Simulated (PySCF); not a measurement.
C₂H₃BF₂O, SMILES O1B([C@H](F)C1)F.

Geometry optimised at B3LYP-D3(BJ)/def2-SVP. The structure was generated by enumeration; whether it is a known compound was not checked.

All values below come from PBE/def2-TZVP run with PySCF.

Isolated molecule, no solvent.

```yaml
total_energy: -377.59791 hartree
highest_occupied_level: -7.17 eV
lowest_empty_level: -1.32 eV
orbital_gap: 5.85 eV
dipole_moment: 1.98 D
quadrupole, principal values (traceless, Buckingham form, about the centre of nuclear charge): -7.23, 2.24, 4.99 D·Å
mean_static_polarisability: 39.4 bohr³ (5.83 Å³)
polarisability_principal_values: 34.0, 39.1, 44.9 bohr³
```
